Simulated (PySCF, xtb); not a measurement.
Series formyl-X, proton added: substituent effects on one reactive site. Isolated molecules, 0 K electronic values unless said otherwise. One relaxed conformer stands for each flexible species; it need not be the lowest. The site is fixed along the series; a substituent can offer a better one. Strings in code marks are SMILES.

Quantity: proton affinity at 298 K, in eV. Thermal and zero-point terms are GFN2-xTB rigid-rotor harmonic values (xtb).

Level 1: B3LYP/6-311+G** // TPSSh-D3(BJ)/def2-TZVP (PySCF)
Level 2: PBE/6-31G* // TPSSh-D3(BJ)/def2-TZVP (PySCF)
Level 3: frozen-core MP2/6-31G* // TPSSh-D3(BJ)/def2-TZVP (PySCF)
Level 4: HF/STO-3G // TPSSh-D3(BJ)/def2-TZVP (PySCF)

```
species                                                                   level 1  level 2  level 3  level 4
------------------------------------------------------------------------  -------  -------  -------  -------
X = dimethylamino, proton added: `CN(/C=[O+]/[H])C` (C–N–C–O torsion 0°)     9.17     9.15     9.10    11.65
X = mercapto, proton added: `[H]/[O+]=C\S` (O–C–S–H torsion 0°)              7.81     7.82     7.68    10.18
X = hydroxy, proton added: `[H]/[O+]=C\O` (H–O–C–O torsion 0°)               7.47     7.59     7.39     9.79
X = isopropyl, proton added: `CC(C)/C=[O+]\[H]` (C–C–C–O torsion 119°)       8.30     8.39     8.11    10.20
X = H, proton added: `[OH+]=C`                                               7.38     7.38     7.29     9.30
X = formyl, proton added: `C(=[O+]/[H])/C=O` (O–C–C–O torsion 180°)          7.06     7.17     6.94     9.39
X = borono, proton added: `[H]/[O+]=C\B(O)O`                                 7.50     7.64     7.28     9.72
X = methylthio, proton added: `[H]/[O+]=C/SC` (C–S–C–O torsion 0°)           8.34     8.30     8.18    10.71
X = methyl, proton added: `[H]/[O+]=C\C`                                     8.04     8.10     7.87     9.96
X = methoxy, proton added: `[O+](=C/OC)/[H]` (C–O–C–O torsion 0°)            7.93     8.00     7.82    10.17
X = amino, proton added: `[H]/[O+]=C/N`                                      8.63     8.72     8.62    11.12
X = ethynyl, proton added: `[H]/[O+]=C\C#C`                                  7.98     8.10     7.79     9.89
```
